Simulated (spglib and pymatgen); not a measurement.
Space group R-3m, hexagonal axes (No. 166); a = 3.382 Å, b = 3.382 Å, c = 37.907 Å, α = 90.00°, β = 90.00°, γ = 120.00°

```json
[
 {"atom": "Ta", "site": "6c", "symmetry": "3m", "x": "0.0000", "y": "0.0000", "z": "0.0829"},
 {"atom": "S", "site": "6c", "symmetry": "3m", "x": "0.0000", "y": "0.0000", "z": "0.2105"},
 {"atom": "S", "site": "6c", "symmetry": "3m", "x": "0.0000", "y": "0.0000", "z": "0.3763"}
]
```

**Question.** List all atoms of the conventional cell.

**Answer.** 18 atoms, in fractional coordinates:

```tsv
atom	x	y	z
Ta	0.0000	0.0000	0.0829
Ta	0.0000	0.0000	0.9171
Ta	0.3333	0.6667	0.5838
Ta	0.3333	0.6667	0.7496
Ta	0.6667	0.3333	0.2504
Ta	0.6667	0.3333	0.4162
S	0.0000	0.0000	0.2105
S	0.0000	0.0000	0.7895
S	0.3333	0.6667	0.4562
S	0.3333	0.6667	0.8772
S	0.6667	0.3333	0.1228
S	0.6667	0.3333	0.5438
S	0.0000	0.0000	0.3763
S	0.0000	0.0000	0.6237
S	0.3333	0.6667	0.0430
S	0.3333	0.6667	0.2904
S	0.6667	0.3333	0.7096
S	0.6667	0.3333	0.9570
```

The structure is the DFT-relaxed one (GGA, GGA+U or r2SCAN) of Materials Project entry mp-755523. Analysis: spglib and pymatgen, 0.01 Å.
